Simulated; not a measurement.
Gas-phase reaction in SMILES: CCC(=O)O + 5 [H][H] (H2) -> 3 C (CH4) + 2 O (H2O)
Structures are relaxed separately at B3LYP-D3(BJ)/def2-TZVP, one conformer each, not searched for the lowest.

Quantity: energy of full hydrogenation (electronic energy difference), in kcal/mol. Valence correlation only, unless marked. No spin-orbit coupling. Non-relativistic. Basis-set limits of correlation are two-point, X^-3; Hartree-Fock from the larger set. [CCSD(T)-MP2]/basis is that difference in the basis named.

```csv
level,program,energy of full hydrogenation (kcal/mol)
HF/aug-cc-pVTZ,unnamed code,-88.9
SVWN5/def2-TZVPD,unnamed code,-77.6
BLYP-D3(BJ)/def2-TZVPD,unnamed code + dftd3,-71.2
BLYP/def2-TZVPD,unnamed code,-75.4
revPBE/def2-TZVPD,unnamed code,-75.9
r2SCAN/def2-TZVPD,unnamed code,-75.1
r2SCAN-D3(BJ)/def2-TZVPD,unnamed code + dftd3,-74.5
```

### Question
Estimate the value at RI-MP2/CBS(aug-cc-pVTZ,aug-cc-pVQZ)+[CCSD(T)-MP2]/aug-cc-pVTZ as computed with an electronic-structure code.

### Answer
-81.2 kcal/mol, so r2SCAN-D3(BJ)/def2-TZVPD differs from it by 6.7 kcal/mol.
